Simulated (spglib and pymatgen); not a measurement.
Space group R-3m, hexagonal axes (No. 166); a = b = 3.8109 Å, c = 18.9771 Å, α = β = 90.00°, γ = 120.00°

```json
[
 {"atom": "Tb", "site": "6c", "symmetry": "3m", "x": "0.0000", "y": "0.0000", "z": "0.2584"},
 {"atom": "O", "site": "6c", "symmetry": "3m", "x": "0.0000", "y": "0.0000", "z": "0.3786"},
 {"atom": "F", "site": "6c", "symmetry": "3m", "x": "0.0000", "y": "0.0000", "z": "0.1304"}
]
```

Question: Do the factor-group analysis of the Γ-point phonons.

Answer: Point group -3m, 6 atoms in the primitive cell, 18 modes. Γ = 3A1g + 3Eg + 3A2u + 3Eu. Acoustic: A2u + Eu. IR active: 2A2u + 2Eu. Raman active: 3A1g + 3Eg. Silent: none. (Labels as in phonopy's character tables, standard setting.)

Coordinates from mp-14093 of the Materials Project (computed, not measured). Worked out with spglib and pymatgen to 0.01 Å.
